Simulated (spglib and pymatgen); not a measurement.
Sc$_{5}$(Co$_{2}$Si$_{5}$)$_{2}$: tetragonal, a = 11.9541 Å, b = 11.9541 Å, c = 3.9187 Å, α = 90.00°, β = 90.00°, γ = 90.00°.

Q: Give the spacings of the planes (1 3 -1) and (-1 3 -2) and the angle between them.

A: d(1 3 -1) = 2.721 Å, d(-1 3 -2) = 1.740 Å, angle between normals 28.2°; both lie in the zone [-1 1 2].

Q: Give the spacings of the planes (-1 3 3) and (-2 1 2) and the angle between them.

A: d(-1 3 3) = 1.235 Å, d(-2 1 2) = 1.840 Å, angle between normals 14.8°; both lie in the zone [3 -4 5].

Q: Give the spacings of the planes (-2 3 3) and (3 -2 3) and the angle between them.

A: d(-2 3 3) = 1.215 Å, d(3 -2 3) = 1.215 Å, angle between normals 42.1°; both lie in the zone [3 3 -1].

The structure is the DFT-relaxed one (GGA, GGA+U or r2SCAN) of Materials Project entry mp-542493. Worked out with spglib and pymatgen to 0.01 Å.
